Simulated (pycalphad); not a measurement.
Effect of Mn content in Cr-Mn

CALPHAD calculation (pycalphad, COST 507 light-alloy database (1999)), 1 atm. These are 1990s assessments: newer ones move some temperatures and phases. Phase fractions are per mole of atoms. Diffusion is slow at the low end, where real alloys seldom reach equilibrium.

| alloy | liquidus (°C) | first solid | solidus (°C) | phases at 777 °C |
|---|---|---|---|---|
| Cr-20.65Mn (at.%) | 1772 | bcc | 1671 | bcc 1.00 |
| Cr-30.97Mn (at.%) | 1711 | bcc | 1573 | bcc 1.00 |
| Cr-41.3Mn (at.%) | 1647 | bcc | 1492 | bcc 0.91, CR3MN5 0.09 |
| Cr-61.95Mn (at.%) | 1493 | bcc | 1369 | CR3MN5 0.98, bcc 0.02 |
| Cr-82.6Mn (at.%) | 1319 | HIGH_SIGMA | 1283 | SIGMA 0.81, α-Mn 0.19 |

Database names, with the compositions (at.%) that they take in these runs: CR3MN5: Mn 62 Cr 38; SIGMA: Mn 72-81 Cr 19-28; HIGH_SIGMA: Mn 78-82 Cr 18-22.
